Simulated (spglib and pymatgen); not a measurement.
## Ti4CN3 structure problem

```yaml
crystal:
  lattice:
    - [1.50649, 0.86977, 9.85647]
    - [-1.50649, 0.86977, 9.85647]
    - [0.00000, -1.73954, 9.85647]
  atoms:
    - { symbol: Ti, position: [0.62564, 0.62564, 0.62564] }
    - { symbol: Ti, position: [0.37436, 0.37436, 0.37436] }
    - { symbol: Ti, position: [0.87469, 0.87469, 0.87469] }
    - { symbol: Ti, position: [0.12531, 0.12531, 0.12531] }
    - { symbol: C, position: [0.50000, 0.50000, 0.50000] }
    - { symbol: N, position: [0.74884, 0.74884, 0.74884] }
    - { symbol: N, position: [0.25116, 0.25116, 0.25116] }
    - { symbol: N, position: [0.00000, 0.00000, 0.00000] }
```

**Question.** Write the same structure as an XYZ file.

**Answer.** 
```xyz
8
Lattice="1.5065 0.8698 9.8565 -1.5065 0.8698 9.8565 0.0000 -1.7395 9.8565" Properties=species:S:1:pos:R:3 pbc="T T T"
Ti     0.0000     0.0000    18.4999
Ti     0.0000     0.0000    11.0695
Ti     0.0000     0.0000    25.8640
Ti     0.0000     0.0000     3.7055
C      0.0000     0.0000    14.7847
N      0.0000     0.0000    22.1426
N      0.0000     0.0000     7.4268
N      1.5065     0.8698     9.8565
```

The structure is the DFT-relaxed one (GGA, GGA+U or r2SCAN) of Materials Project entry mp-1217107. (spglib and pymatgen; tolerance 0.01 Å.)
